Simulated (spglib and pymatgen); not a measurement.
## Rb₂P₂Pt in Cmcm

Space group Cmcm (No. 63); a = 6.558 Å, b = 14.392 Å, c = 6.170 Å, α = 90.00°, β = 90.00°, γ = 90.00°

```
atom  site  symmetry       x       y       z
----  ----  --------  ------  ------  ------
Rb      4c       m2m  0.0000  0.2109  0.7500
Rb      4c       m2m  0.0000  0.4203  0.2500
P       8g       ..m  0.1657  0.1036  0.2500
Pt      4a     2/m..  0.0000  0.0000  0.0000
```

All Rb atoms are moved by 0.15 Å along [100], the rest is kept.

Q: Which space group has the crystal after this change?

A: Orthorhombic, point group mm2 (order 4, from 8), Pearson symbol oS20. (No energy is implied.) Sites in one of the equivalent settings:

Space group Ama2 (No. 40); a = 6.170 Å, b = 14.392 Å, c = 6.558 Å, α = 90.00°, β = 90.00°, γ = 90.00°

```tsv
atom	site	symmetry	x	y	z
Rb	4b	m..	0.2500	0.2109	0.0229
Rb	4b	m..	0.2500	0.0797	0.5229
P	4b	m..	0.2500	0.3964	0.3343
P	4b	m..	0.7500	0.1036	0.1657
Pt	4a	..2	0.0000	0.0000	0.0000
```

The structure is the DFT-relaxed one (GGA, GGA+U or r2SCAN) of Materials Project entry mp-1205641. Worked out with spglib and pymatgen to 0.01 Å.
